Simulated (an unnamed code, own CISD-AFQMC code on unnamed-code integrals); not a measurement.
HSi, SMILES `[SiH+]` (lower singlet) (charge 1, multiplicity 1). This singlet lies 2.27 eV below the relaxed triplet at the level composite: frozen-core CCSD(T) with HF/cc-pV5Z and the correlation energy extrapolated as X^-3 from cc-pVQZ and cc-pV5Z, plus full CI minus CCSD(T) in cc-pVDZ // B3LYP-D3(BJ)/def2-TZVP (unnamed code).

Cartesian coordinates (Å):
```xyz
2

Si     0.7575     0.0000     0.0000
H     -0.7575     0.0000     0.0000
```
Charge +1, spin multiplicity 1.

Frozen-core energies in cc-pVTZ from the unnamed code at a geometry from B3LYP-D3(BJ)/def2-TZVP; the HF reference has <S^2> = 0.00 (restricted, and unstable towards unrestricted orbitals) and the T1 diagnostic is 0.011.

| level | energy (Ha) |
|---|---|
| HF | -289.16382 |
| MP2 | -289.23355 |
| CCSD | -289.25603 |

### Question
Estimate the energies of CCSD(T), CCSDT, CCSDT(Q), phaseless AFQMC, CISD trial (own CISD-AFQMC code on the unnamed code integrals; ±0.12 mHa) and full CI, and give each level's error against full CI.

### Answer

```json
[
 {"level": "MP2", "energy (Ha)": "-289.23355", "error against full CI (mHa)": "24.55"},
 {"level": "CCSD", "energy (Ha)": "-289.25603", "error against full CI (mHa)": "2.07"},
 {"level": "CCSD(T)", "energy (Ha)": "-289.25764", "error against full CI (mHa)": "0.46"},
 {"level": "CCSDT", "energy (Ha)": "-289.25804", "error against full CI (mHa)": "0.06"},
 {"level": "CCSDT(Q)", "energy (Ha)": "-289.25809", "error against full CI (mHa)": "0.01"},
 {"level": "phaseless AFQMC, CISD trial (own CISD-AFQMC code on the unnamed code integrals; ±0.12 mHa)", "energy (Ha)": "-289.25772", "error against full CI (mHa)": "0.39"},
 {"level": "full CI", "energy (Ha)": "-289.25810", "error against full CI (mHa)": "0.00"}
]
```
